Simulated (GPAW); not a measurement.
## Screening of a field by Ga2O2 monolayer

Aim: the dipole that a field along the normal induces in Ga2O2 monolayer.

Main program and level: GPAW 26.7.0; GPAW, PAW setups; layer in a repeated cell with vacuum, relaxation of atoms and in-plane cell, in the first sound run; inputs show where later runs differ.

Most raw output is cut from this account.

## Step 1: The structure

The cell holds 4 atoms: 2 O and 2 Ga. Its edges and angles: a = 2.980 Å, b = 2.980 Å, c = 18.100 Å, α = 90.0°, β = 90.0°, γ = 120.0°. Vacuum lies along c.

Structure file:

```cif
data_structure
_symmetry_space_group_name_H-M 'P 1'
_symmetry_Int_Tables_number 1
_cell_length_a 2.9796
_cell_length_b 2.9796
_cell_length_c 18.0998
_cell_angle_alpha 90.000
_cell_angle_beta 90.000
_cell_angle_gamma 120.000
_cell_volume 139.16
loop_
_atom_site_label
_atom_site_type_symbol
_atom_site_fract_x
_atom_site_fract_y
_atom_site_fract_z
_atom_site_occupancy
O1 O 0.33333 0.66667 0.38674 1
Ga2 Ga 0.00000 0.00000 0.43260 1
Ga3 Ga 0.00000 0.00000 0.56740 1
O4 O 0.33333 0.66667 0.61326 1
```

## Step 2: Relaxing the atoms

Forces are removed first; all later runs use this geometry.

Contents of run.py:

```python
import json
import numpy as np
from ase import Atoms
from ase.filters import FrechetCellFilter
from ase.optimize import BFGS
from gpaw import GPAW, PW

slab = Atoms(
    ['O', 'Ga', 'Ga', 'O'],
    positions=[
        [-0.00000, 1.72027, 7.00000],
        [0.00000, 0.00000, 7.82992],
        [0.00000, 0.00000, 10.26992],
        [-0.00000, 1.72027, 11.09983]],
    cell=[[2.9796, 0.0, 0.0], [-1.4898, 2.58041, 0.0], [0.0, 0.0, 18.0998]],
    pbc=[True, True, True])

slab.calc = GPAW(mode=PW(600), xc='PBE', kpts={'size': (12, 12, 1), 'gamma': True},
                 occupations={'name': 'fermi-dirac', 'width': 0.05}, nbands='200%',
                 convergence={'density': 1e-05}, maxiter=200,
                 symmetry={'tolerance': 1e-3}, txt='slab.txt')
result = {}
# The in-plane cell is free; stress needs a cell that repeats along all three vectors
path = []
opt = BFGS(FrechetCellFilter(slab, mask=[1, 1, 0, 0, 0, 1]), maxstep=0.2)
opt.attach(lambda: path.append((slab.get_potential_energy(), slab.positions.tolist(), slab.get_forces().tolist())))
result['relaxed'] = bool(opt.run(fmax=0.02, steps=45))
result['path'] = path
result['cell'] = slab.cell.tolist()
print('in-plane lattice', slab.cell.cellpar().round(4)[[0, 1, 5]])
energy = slab.get_potential_energy()
fermi = slab.calc.get_fermi_level()
v = slab.calc.get_electrostatic_potential().mean((0, 1)) - fermi
n = slab.calc.get_pseudo_density().mean((0, 1))
L = slab.cell[2, 2]
z = np.arange(len(v)) * L / len(v)
low, high = slab.positions[:, 2].min(), slab.positions[:, 2].max()
below, above = np.interp([low - 4.8, high + 4.8], z, v)
slopes = [np.interp(x, z, np.gradient(v, z)) for x in (low - 4.8, high + 4.8)]
eps = np.array([[slab.calc.get_eigenvalues(k, s) for k in range(len(slab.calc.get_ibz_k_points()))]
                for s in range(slab.calc.get_number_of_spins())]) - fermi
top, bottom = eps[eps < 0].max(), eps[eps > 0].min()
dipole = slab.get_dipole_moment()[2]
print(f'energy {energy:.4f} eV, Fermi level {fermi:.4f} eV, dipole {dipole:.5f} e A')
print(f'potential 4.8 A off the faces, from the Fermi level: lower {below:.4f} eV, upper {above:.4f} eV')
print(f'slope of the potential there: lower {slopes[0]:.5f}, upper {slopes[1]:.5f} eV/A')
print(f'nearest levels on the mesh: {top:.4f} and {bottom:.4f} eV')
print('magnetic moment', round(slab.get_magnetic_moment(), 3))
result.update(energy=energy, fermi=fermi, dipole=dipole, below=below, above=above, slopes=slopes, edges=[top, bottom],
              z=z.tolist(), v=v.tolist(), n=n.tolist(), positions=slab.positions.tolist(),
              forces=slab.get_forces(apply_constraint=False).tolist(), moments=slab.get_magnetic_moments().tolist())
json.dump(result, open('result.json', 'w'))
```

Started as:

```console
$ OMP_NUM_THREADS=1 OPENBLAS_NUM_THREADS=1 python run.py
```

It took 4.6 min on 1 thread of Arm Neoverse V1, shared host; peak memory 0.28 GiB.

This step gave:

* dipole along the normal: 1.10e-4 e·Å
* levels nearest the Fermi level on the mesh: -0.9655, 0.7709 eV from the Fermi level

Table of electrostatic potential energy of an electron (without an applied field's), less the Fermi level, planar mean by z:

| z (Å) | electrostatic potential energy of an electron (without an applied field's), less the Fermi level, planar mean (eV) |
| --- | --- |
| 0.0 | 6.29 |
| 0.5 | 6.29 |
| 1.0 | 6.29 |
| 1.5 | 6.29 |
| 2.0 | 6.29 |
| 2.5 | 6.29 |
| 3.0 | 6.29 |
| 3.5 | 6.29 |
| 4.0 | 6.29 |
| 4.5 | 6.29 |
| 5.0 | 6.27 |
| 5.5 | 6.17 |
| 6.0 | 5.58 |
| 6.5 | 1.94 |
| 7.0 | -12.1 |
| 7.5 | -13.2 |
| 8.0 | -12.6 |
| 8.5 | -2.26 |
| 9.0 | 1.76 |
| 9.5 | -0.861 |
| 10.0 | -10.5 |
| 10.5 | -14.1 |
| 11.0 | -13.2 |
| 11.5 | 0.0161 |
| 12.0 | 5.28 |
| 12.5 | 6.11 |
| 13.0 | 6.25 |
| 13.5 | 6.28 |
| 14.0 | 6.28 |
| 14.5 | 6.29 |
| 15.0 | 6.29 |
| 15.5 | 6.29 |
| 16.0 | 6.29 |
| 16.5 | 6.29 |
| 17.0 | 6.29 |
| 17.5 | 6.29 |
| 18.0 | 6.29 |

Table of pseudo valence density, planar mean by z:

| z (Å) | pseudo valence density, planar mean (e/Å³) |
| --- | --- |
| 0.00 | 0 |
| 0.52 | 0 |
| 1.03 | 0 |
| 1.38 | 0 |
| 1.90 | 0 |
| 2.41 | 0 |
| 2.93 | 1.9e-6 |
| 3.45 | 8.4e-6 |
| 3.79 | 2.6e-5 |
| 4.31 | 1.4e-4 |
| 4.83 | 7.8e-4 |
| 5.34 | 0.00462 |
| 5.86 | 0.0297 |
| 6.38 | 0.208 |
| 6.72 | 0.636 |
| 7.24 | 0.852 |
| 7.76 | 0.109 |
| 8.27 | 0.209 |
| 8.79 | 0.151 |
| 9.14 | 0.140 |
| 9.65 | 0.206 |
| 10.17 | 0.0764 |
| 10.69 | 0.610 |
| 11.20 | 0.865 |
| 11.55 | 0.386 |
| 12.07 | 0.0567 |
| 12.58 | 0.00846 |
| 13.10 | 0.00139 |
| 13.62 | 2.4e-4 |
| 14.14 | 4.4e-5 |
| 14.48 | 1.5e-5 |
| 15.00 | 2.9e-6 |
| 15.51 | 0 |
| 16.03 | 0 |
| 16.55 | 0 |
| 16.89 | 0 |
| 17.41 | 0 |
| 17.93 | 0 |

The relaxation lowered the energy of the cell by 0.282 eV (energies extrapolated to zero smearing; the optimiser's log prints free energies). The largest force left on a free atom is 0.012 eV/Å.

## Step 3: The slab's potential

The work function is the vacuum plateau of the electrostatic potential less the Fermi level; a dipole layer lets the two faces have plateaus of their own.

This step: GPAW, PAW setups; slab in vacuum (GPAW 26.7.0).

The cell differs from the one that the last finished run ended in (c 18.100 → 18.049 Å).

run.py, as its differences from that of step 2:

```diff
@@ -3,4 +3,2 @@
 from ase import Atoms
-from ase.filters import FrechetCellFilter
-from ase.optimize import BFGS
 from gpaw import GPAW, PW
@@ -10,22 +8,15 @@
     positions=[
-        [-0.00000, 1.72027, 7.00000],
-        [0.00000, 0.00000, 7.82992],
-        [0.00000, 0.00000, 10.26992],
-        [-0.00000, 1.72027, 11.09983]],
-    cell=[[2.9796, 0.0, 0.0], [-1.4898, 2.58041, 0.0], [0.0, 0.0, 18.0998]],
-    pbc=[True, True, True])
+        [-0.00000, 1.78931, 7.00000],
+        [0.00000, -0.00000, 7.76774],
+        [0.00000, -0.00000, 10.28125],
+        [-0.00000, 1.78931, 11.04898]],
+    cell=[[3.09919, 0.0, 0.0], [-1.54959, 2.68398, 0.0], [0.0, 0.0, 18.049]],
+    pbc=[True, True, False])
 
-slab.calc = GPAW(mode=PW(600), xc='PBE', kpts={'size': (12, 12, 1), 'gamma': True},
+slab.calc = GPAW(mode=PW(500), xc='PBE', kpts={'size': (12, 12, 1), 'gamma': True},
                  occupations={'name': 'fermi-dirac', 'width': 0.05}, nbands='200%',
                  convergence={'density': 1e-05}, maxiter=200,
+                 poissonsolver={'dipolelayer': 'xy'},
                  symmetry={'tolerance': 1e-3}, txt='slab.txt')
 result = {}
-# The in-plane cell is free; stress needs a cell that repeats along all three vectors
-path = []
-opt = BFGS(FrechetCellFilter(slab, mask=[1, 1, 0, 0, 0, 1]), maxstep=0.2)
-opt.attach(lambda: path.append((slab.get_potential_energy(), slab.positions.tolist(), slab.get_forces().tolist())))
-result['relaxed'] = bool(opt.run(fmax=0.02, steps=45))
-result['path'] = path
-result['cell'] = slab.cell.tolist()
-print('in-plane lattice', slab.cell.cellpar().round(4)[[0, 1, 5]])
 energy = slab.get_potential_energy()
```

The job ended after 19 s (1 thread; peak memory 0.19 GiB).

Numbers from this step:

```yaml
dipole_along_the_normal: -4.24e-4 e·Å
levels_nearest_the_fermi_level_on_the_mesh: -0.9556, 0.7613 eV from the Fermi level
upper_work_function: 6.294 eV
lower_work_function: 6.291 eV
upper_ionisation_energy: 7.250 eV
```

Electrostatic potential energy of an electron (without an applied field's), less the Fermi level, planar mean against z:

| z (Å) | electrostatic potential energy of an electron (without an applied field's), less the Fermi level, planar mean (eV) |
| --- | --- |
| 0 | 6.29 |
| 1 | 6.29 |
| 2 | 6.29 |
| 3 | 6.29 |
| 4 | 6.29 |
| 5 | 6.26 |
| 6 | 5.52 |
| 7 | -12.5 |
| 8 | -12.1 |
| 9 | 1.79 |
| 10 | -11.0 |
| 11 | -13.2 |
| 12 | 5.37 |
| 13 | 6.26 |
| 14 | 6.29 |
| 15 | 6.29 |
| 16 | 6.29 |
| 17 | 6.29 |

The pseudo valence density, planar mean oscillates, so the rows of the table below give means over windows of 1.32 Å about each position, cut where the curve ends. Its maxima inside the range that stand out by 2 % of the span (Å: e/Å³): 7.0: 0.932, 8.3: 0.212, 9.8: 0.212, 11.1: 0.932. Its minima: 7.9: 0.0751, 9.0: 0.139, 10.2: 0.0751.

Table of pseudo valence density, planar mean by z; means over each step:

| z (Å) | pseudo valence density, planar mean (e/Å³) |
| --- | --- |
| 3.30 | 1.3e-5 |
| 4.62 | 9.4e-4 |
| 5.94 | 0.109 |
| 7.26 | 0.571 |
| 8.58 | 0.162 |
| 9.90 | 0.180 |
| 11.22 | 0.593 |
| 12.54 | 0.0227 |
| 13.86 | 2.2e-4 |
| 15.18 | 4.1e-6 |

Force by atom:

```csv
atom,x (eV/Å),y (eV/Å),z (eV/Å),size
O1,0.0000,0.0000,-0.0651,0.0651
Ga2,0.0000,0.0000,0.0357,0.0357
Ga3,0.0000,0.0000,-0.0357,0.0357
O4,0.0000,0.0000,0.0651,0.0651
```

The layer is gapped, so the Fermi level lies somewhere inside the gap, set by smearing and numerics, and these work functions are no property of the material; the band edges below the vacuum level are. The potential is flat to 3.7e-4 eV/Å where it is read, so the vacuum is wide enough.

## Step 4: In a field

A uniform field along the normal polarises the slab; the atoms stay fixed, so this is the electronic response alone.

run.py, as its differences from that of step 3:

```diff
@@ -4,2 +4,3 @@
 from gpaw import GPAW, PW
+from gpaw.external import ConstantElectricField
 
@@ -19,2 +20,3 @@
                  poissonsolver={'dipolelayer': 'xy'},
+                 external=ConstantElectricField(-0.2, [0, 0, 1]),
                  symmetry={'tolerance': 1e-3}, txt='slab.txt')
```

The job ended after 63 s (1 thread; peak memory 0.32 GiB).

Numbers from this step:

| Item | Value |
| --- | --- |
| dipole along the normal | -0.04561 e·Å |
| levels nearest the Fermi level on the mesh | -0.9560, 0.7600 eV from the Fermi level |
| potential below the slab, the applied field's own ramp left out | 5.797 eV from the Fermi level |
| potential above the slab, the applied field's own ramp left out | 6.789 eV from the Fermi level |

Table of electrostatic potential energy of an electron (without an applied field's), less the Fermi level, planar mean by z:

z (Å), electrostatic potential energy of an electron (without an applied field's), less the Fermi level, planar mean (eV) and a bar from the least value:
```
      0.0        6.3 #############################
      0.5        5.8 #############################
      1.0        5.8 #############################
      1.5        5.8 #############################
      2.0        5.8 #############################
      2.5        5.8 #############################
      3.0        5.8 #############################
      3.5        5.8 #############################
      4.0        5.8 #############################
      4.5        5.8 #############################
      5.0        5.8 #############################
      5.5        5.7 ############################
      6.0        5.0 ###########################
      6.5        1.1 ######################
      7.0      -12.8 #
      7.5      -13.7 
      8.0      -12.3 ##
      8.5       -2.0 #################
      9.0        1.8 #######################
      9.5       -1.1 ##################
     10.0      -10.9 ####
     10.5      -13.6 
     11.0      -12.8 #
     11.5        1.0 ######################
     12.0        5.8 #############################
     12.5        6.6 ##############################
     13.0        6.8 ##############################
     13.5        6.8 ##############################
     14.0        6.8 ##############################
     14.5        6.8 ##############################
     15.0        6.8 ##############################
     15.5        6.8 ##############################
     16.0        6.8 ##############################
     16.5        6.8 ##############################
     17.0        6.8 ##############################
     17.5        6.8 ##############################
```

Force by atom:

| atom | x (eV/Å) | y (eV/Å) | z (eV/Å) | size |
| --- | --- | --- | --- | --- |
| O1 | -0.001 | 0.001 | 0.010 | 0.010 |
| Ga2 | 0.000 | 0.000 | -0.039 | 0.039 |
| Ga3 | 0.000 | 0.000 | -0.110 | 0.110 |
| O4 | -0.001 | 0.001 | 0.141 | 0.141 |

The dipole is now -0.0456 e Å, against -4.2e-4 in the run without a field.

## Step 5: In a field

run.py, as its differences from that of step 4:

```diff
@@ -20,3 +20,3 @@
                  poissonsolver={'dipolelayer': 'xy'},
-                 external=ConstantElectricField(-0.2, [0, 0, 1]),
+                 external=ConstantElectricField(-0.1, [0, 0, 1]),
                  symmetry={'tolerance': 1e-3}, txt='slab.txt')
```

It took 63 s on 1 thread; peak memory 0.32 GiB.

This step gave:

| Quantity | Value |
| --- | --- |
| dipole along the normal | -0.02280 e·Å |
| levels nearest the Fermi level on the mesh | -0.9554, 0.7612 eV from the Fermi level |
| potential below the slab, the applied field's own ramp left out | 6.045 eV from the Fermi level |
| potential above the slab, the applied field's own ramp left out | 6.541 eV from the Fermi level |

Table of electrostatic potential energy of an electron (without an applied field's), less the Fermi level, planar mean by z:

```
z (Å)  electrostatic potential energy of an electron (without an applied field's), less the Fermi level, planar mean (eV)
    0                                                                                                                6.29
    1                                                                                                                6.05
    2                                                                                                                6.05
    3                                                                                                                6.04
    4                                                                                                                6.04
    5                                                                                                                6.02
    6                                                                                                                5.28
    7                                                                                                               -12.6
    8                                                                                                               -12.2
    9                                                                                                                1.79
   10                                                                                                               -11.0
   11                                                                                                               -13.0
   12                                                                                                                5.60
   13                                                                                                                6.51
   14                                                                                                                6.54
   15                                                                                                                6.54
   16                                                                                                                6.54
   17                                                                                                                6.54
```

Force by atom:

| atom | x (eV/Å) | y (eV/Å) | z (eV/Å) | size |
| --- | --- | --- | --- | --- |
| O1 | -0.001 | 0.001 | -0.027 | 0.027 |
| Ga2 | 0.000 | 0.000 | -0.002 | 0.002 |
| Ga3 | 0.000 | 0.000 | -0.073 | 0.073 |
| O4 | -0.001 | 0.001 | 0.103 | 0.103 |

The dipole is now -0.0228 e Å, against -4.2e-4 in the run without a field.

## Step 6: In a field

run.py, as its differences from that of step 5:

```diff
@@ -20,3 +20,3 @@
                  poissonsolver={'dipolelayer': 'xy'},
-                 external=ConstantElectricField(-0.1, [0, 0, 1]),
+                 external=ConstantElectricField(-0.05, [0, 0, 1]),
                  symmetry={'tolerance': 1e-3}, txt='slab.txt')
```

It took 63 s on 1 thread; peak memory 0.32 GiB.

## Step 7: In a field

run.py, as its differences from that of step 6:

```diff
@@ -20,3 +20,3 @@
                  poissonsolver={'dipolelayer': 'xy'},
-                 external=ConstantElectricField(-0.05, [0, 0, 1]),
+                 external=ConstantElectricField(0.05, [0, 0, 1]),
                  symmetry={'tolerance': 1e-3}, txt='slab.txt')
```

Run time: 63 s. Hardware: 1 thread; peak memory 0.32 GiB.

Table of electrostatic potential energy of an electron (without an applied field's), less the Fermi level, planar mean by z:

```csv
z (Å),"electrostatic potential energy of an electron (without an applied field's), less the Fermi level, planar mean (eV)"
0,6.29
1,6.42
2,6.42
3,6.42
4,6.41
5,6.39
6,5.63
7,-12.4
8,-12.0
9,1.79
10,-11.1
11,-13.3
12,5.25
13,6.14
14,6.17
15,6.17
16,6.17
17,6.17
```

## Step 8: Field on

run.py, as its differences from that of step 7:

```diff
@@ -20,3 +20,3 @@
                  poissonsolver={'dipolelayer': 'xy'},
-                 external=ConstantElectricField(0.05, [0, 0, 1]),
+                 external=ConstantElectricField(0.1, [0, 0, 1]),
                  symmetry={'tolerance': 1e-3}, txt='slab.txt')
```

It took 63 s on 1 thread; peak memory 0.32 GiB.

The dipole is now 0.0228 e Å, against -4.2e-4 in the run without a field.

## Step 9: In a field

run.py, as its differences from that of step 8:

```diff
@@ -20,3 +20,3 @@
                  poissonsolver={'dipolelayer': 'xy'},
-                 external=ConstantElectricField(0.1, [0, 0, 1]),
+                 external=ConstantElectricField(0.2, [0, 0, 1]),
                  symmetry={'tolerance': 1e-3}, txt='slab.txt')
```

Run time: 63 s. Hardware: 1 thread; peak memory 0.32 GiB.

[end of part 1 of 2]

[Logs are printed without paths, hosts, clocks, repeated set-up lines and the standing remarks that a program may print on its own settings, such as how far it seeks lower states.]

[Hosts, paths, dates, database ids (printed as entryN), source tags and the programs' standing remarks are cut or masked in the printed files.]
